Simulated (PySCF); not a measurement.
Gas-phase reaction: 2 AlCl₂OH → AlCl₃.H₂O + AlO + Cl

Method: PySCF energies plus ideal-gas RRHO corrections (1 bar). † marks an energy on the PBE0/def2-TZVP geometry and frequencies; other levels use their own. Open shells (unrestricted): AlO (multiplicity 2), Cl (multiplicity 2, electronic degeneracy 6); the rest are closed-shell singlets. Spin-orbit splitting is ignored; it lowers the true energy and changes the entropy of Cl. B3LYP is the form with VWN-RPA correlation. Adducts (AlCl₃.H₂O) have no counterpoise correction, and HF, PBE, BLYP, B3LYP and PBE0 lack dispersion. AlCl₂OH, AlCl₃.H₂O: computed as isolated molecules; such fragments, hydroxides, amides, oligomers or adducts are transient or little studied in the gas. The harmonic model lacks anharmonicity and excited electronic states, which grow with temperature; levels with a mode under 35 cm⁻¹ are left out. Soft modes under 120 cm⁻¹ make the harmonic entropy rough for AlCl₃.H₂O.

| level | ΔE electronic, kJ | ΔH°(298 K), kJ | ΔS°(298 K), J/K | ΔG°(2500 K), kJ |
|---|---|---|---|---|
| B3LYP/def2-TZVP† | 680 | 680 | 117 | 386 |
| BLYP/def2-TZVP† | 650 | 651 | 117 | 357 |
| PBE/def2-SVP | 652 | 653 | 112 | 374 |
| PBE0/def2-QZVP† | 699 | 699 | 117 | 405 |
| PBE0/def2-SVP† | 679 | 679 | 117 | 385 |
| PBE0/def2-TZVP | 697 | 697 | 117 | 403 |
| r2SCAN/def2-TZVP† | 698 | 698 | 117 | 405 |
| ωB97X-V/def2-TZVP† | 716 | 716 | 117 | 422 |
ΔH° is lowest at BLYP/def2-TZVP† and highest at ωB97X-V/def2-TZVP†. No reference value is set beside these.
